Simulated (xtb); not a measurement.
Input for xtb:
```
$ xtb mol.xyz --gfn 2 --chrg 1 --opt vtight --json

# file mol.xyz
3

B      1.13400424    -0.04859200     0.00292027
N     -0.07914002    -0.01537381    -0.02226401
H     -1.10549281     0.05932007    -0.04454865
```

What does this run give for the total energy at the end of the optimisation, HOMO-LUMO gap?


The total energy at the end of the optimisation is -4.037213 Ha and the HOMO-LUMO gap comes out as 2.20 eV.
